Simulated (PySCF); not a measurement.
Gas-phase reaction: 2 CH₃ + C ⇌ C₃H₆ (propylene)

Method: PySCF energies plus ideal-gas RRHO corrections (1 bar). 'Table' is the NASA 1993 thermochemical table (part measured, part estimated). † marks an energy on the PBE0/def2-TZVP geometry and frequencies; other levels use their own. 6-31G* has spherical d functions here. Open shells (unrestricted): CH₃ (multiplicity 2), C (multiplicity 3); the rest are closed-shell singlets. Spin-orbit splitting is ignored; it lowers the true energy and changes the entropy of C. B3LYP is the form with VWN-RPA correlation.

PBE/def2-TZVP† gives ΔH°(298 K) = -1023.1 kJ.

### Question
What does B3LYP/6-31G* give, and where does the table lie?

### Answer
B3LYP/6-31G*: -972.8 kJ. Table: -990.8 kJ.
